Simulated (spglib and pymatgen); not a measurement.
Space group Pm-3m (No. 221); a = b = c = 4.045 Å, α = β = γ = 90.00°

| atom | site | symmetry | x | y | z |
|---|---|---|---|---|---|
| Li | 1a | m-3m | 0.0000 | 0.0000 | 0.0000 |
| Ag | 3c | 4/mm.m | 0.0000 | 0.5000 | 0.5000 |

Question: Which reflections appear in the electron diffraction pattern down [011]?

Answer: one of each Friedel pair, out to 0.99 1/Å (kinematic intensities, thin crystal, no double diffraction; above 0.5 % of the strongest):

```csv
hkl,g (1/Å),d (Å),I (%)
100,0.247,4.045,11
0 1 -1,0.350,2.860,9.2
1 1 -1,0.428,2.335,100
1 -1 1,0.428,2.335,100
200,0.494,2.023,81
2 1 -1,0.606,1.651,4.7
2 -1 1,0.606,1.651,4.7
0 2 -2,0.699,1.430,42
300,0.742,1.348,3.2
1 2 -2,0.742,1.348,3.2
1 -2 2,0.742,1.348,3.2
3 1 -1,0.820,1.220,30
3 -1 1,0.820,1.220,30
2 2 -2,0.856,1.168,27
2 -2 2,0.856,1.168,27
400,0.989,1.011,19
```

Coordinates from mp-1185300 of the Materials Project (computed, not measured). By spglib and pymatgen, symprec 0.01 Å.
